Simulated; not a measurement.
Worked example: self-consistent single point of the (001) slab of SnO (parent structure as set up here; 6 atoms in the cell).

Method of the run: PBE (plane waves, PAW).

```yaml
crystal:
  lattice:
    - [3.56712, 0.00000, 0.00000]
    - [-1.78356, 3.08921, 0.00000]
    - [0.00000, 0.00000, 20.81000]
  atoms:
    - { symbol: Sn, position: [0.71980, 0.00000, 0.53273] }
    - { symbol: Sn, position: [0.00000, 0.71980, 0.40183] }
    - { symbol: Sn, position: [0.28020, 0.28020, 0.66362] }
    - { symbol: O, position: [0.48890, 0.00000, 0.33638] }
    - { symbol: O, position: [0.00000, 0.48890, 0.59817] }
    - { symbol: O, position: [0.51110, 0.51110, 0.46727] }
```

Reference input (self-consistent single point, DFT, PBE, plane waves, default PAW files): basis.ecutwfc = 420 eV; kpoints.mp_grid.grid = 6 6 1; hamiltonian.xc = pbe; hamiltonian.pseudopotentials = {kind: paw} (the program's default PAW files); scf.occupations.method = cold; scf.occupations.width = 0.136 eV; efield.axis = 3; efield.dipole_correction = true. This run's input differs from it in these lines:

Input for the program:
```diff
@@ -17,3 +17,3 @@
   mp_grid:
-    grid: [6, 6, 1]
+    grid: [7, 7, 1]
 hamiltonian:
@@ -28,3 +28,3 @@
     method: cold
-    width: 0.136
+    width: 0.1
 output:
```

The program printed (abridged):

```
SCF iter   1: F=—  HF=-19769.272243 eV  |F-HF|=—  |Δ(HF+E_count)|=         —  Δρ=7.98e-3  dr2=6.28e-1  ethr=1.77e-3  p=0.227 e·Å  D=1.79e-1 V/Å  ΔV_dip=-3.72 eV  dr2_dipole=2.14e-1  V_vac-E_F(+/−)=3.77/7.49 eV  ⟨swp⟩=9.6  Hψ=4469  notcnv=0
all-band conjugate gradients solve this SCF's bands
efield: sawtooth ramp at fractional position 0.9500 (placed from the atoms, in the widest stretch of the axis that holds none …
   [... lines left out ...]
SCF iter   9: F=—  HF=-19769.240710 eV  |F-HF|=—  |Δ(HF+E_count)|=   2.63e-7  S|Δr|=    0.00e0  Δρ=5.80e-6  dr2=1.63e-7  ethr=2.02e-9  p=0.217 e·Å  D=1.71e-1 V/Å  ΔV_dip=-3.57 eV  dr2_dipole=4.90e-8  V_vac-E_F(+/−)=3.72/7.29 eV  ⟨swp⟩=2.3  Hψ=1634  [...]
SCF iter  10: F=-19769.240711 eV  HF=-19769.240711 eV  |F-HF|=9.47e-8  |Δ(HF+E_count)|=   3.51e-7  S|Δr|=    0.00e0  Δρ=2.47e-6  dr2=1.85e-8  ethr=1.67e-10  p=0.217 e·Å  D=1.71e-1 V/Å  ΔV_dip=-3.57 eV  dr2_dipole=6.05e-11  V_vac-E_F(+/−)=3.72/7.29 [...]
SCF 1 converged in 10 iterations: F = -19769.240711 eV  dr2 = 1.85e-8
Stability not checked (fill_not_monotonic)
Free energy (F): -19769.240711 eV
Internal energy: -19769.241850 eV  (E = F + TS)
E sigma→0 (E₀):  -19769.241091 eV
Entropy (-TS):   0.001139 eV (0.190 meV/atom)
Fermi energy:    1.529754 eV
Dipole field:    D = 0.171379 V/Å  (p = 0.217186 e·Å, saw-weighted, corrected)
Work function:   Φ+ = 3.7198 eV   Φ− = 7.2863 eV
Levels:          The Fermi level and band energies are counted from a zero that moves with the ramp; work functions are not
--- Forces (eV/Å), atoms counted from 1 ---
  atom   1  Sn    -0.70904757     0.06675464     0.07909837
  atom   2  Sn     0.64875296    -0.08087987    -3.63556178
  atom   3  Sn     0.97226380    -0.30890703     1.90159184
  atom   4  O      0.65116115     0.53057361     1.97298387
  atom   5  O     -0.62189855     2.35156241     0.83047102
  atom   6  O     -0.94122359    -2.55913497    -1.14861050
```

The run converged in 10 iterations. Against the reference run the free energy rises by 1.3 meV/atom and the largest force goes from 3.646 to 3.694 eV/Å.

The starting cell was generated: these elements placed on a structure prototype, without a prior relaxation; it need not be a known phase or ordering of this composition. The slab is cut from that crystal, and its faces are unrelaxed. Spin polarisation is off, though cut faces can carry moments; the slab shows no gap. Forces in this geometry exceed 1 eV/Å.
